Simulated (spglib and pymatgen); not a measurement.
## Ca₄MgAl₃ in Pbcm

Space group Pbcm (No. 57); a = 6.175 Å, b = 24.253 Å, c = 5.856 Å, α = β = γ = 90.00°

| atom | site | symmetry | x | y | z |
|---|---|---|---|---|---|
| Ca | 4d | ..m | 0.6861 | 0.2102 | 0.2500 |
| Ca | 4d | ..m | 0.2435 | 0.1237 | 0.2500 |
| Ca | 4d | ..m | 0.0802 | 0.8574 | 0.2500 |
| Ca | 4d | ..m | 0.4966 | 0.4538 | 0.2500 |
| Mg | 4a | -1 | 0.0000 | 0.0000 | 0.0000 |
| Al | 4c | 2.. | 0.1691 | 0.2500 | 0.0000 |
| Al | 4d | ..m | 0.7458 | 0.0755 | 0.2500 |
| Al | 4d | ..m | 0.4122 | 0.3225 | 0.2500 |

All Ca atoms are moved by 0.15 Å along [010], the rest is kept.

Q: Which space group has the crystal after this change?

A: Orthorhombic, point group mm2 (order 4, from 8), Pearson symbol oP32. Geometry alone; nothing is said of energy. Sites in one of the equivalent settings:

Space group Pmc2₁ (No. 26); a = 5.856 Å, b = 6.175 Å, c = 24.253 Å, α = 90.00°, β = 90.00°, γ = 90.00°

```
atom  site  symmetry       x       y       z
----  ----  --------  ------  ------  ------
Ca      2b       m..  0.5000  0.6861  0.2960
Ca      2a       m..  0.0000  0.6861  0.2164
Ca      2a       m..  0.0000  0.2435  0.1299
Ca      2b       m..  0.5000  0.2435  0.3825
Ca      2a       m..  0.0000  0.0802  0.8636
Ca      2b       m..  0.5000  0.0802  0.6488
Ca      2a       m..  0.0000  0.4966  0.4600
Ca      2b       m..  0.5000  0.4966  0.0524
Mg      4c         1  0.2500  0.0000  0.0000
Al      4c         1  0.2500  0.1691  0.2500
Al      2b       m..  0.5000  0.7458  0.4245
Al      2a       m..  0.0000  0.7458  0.0755
Al      2a       m..  0.0000  0.4122  0.3225
Al      2b       m..  0.5000  0.4122  0.1775
```

Coordinates from mp-640340 of the Materials Project (computed, not measured). (spglib and pymatgen; tolerance 0.01 Å.)
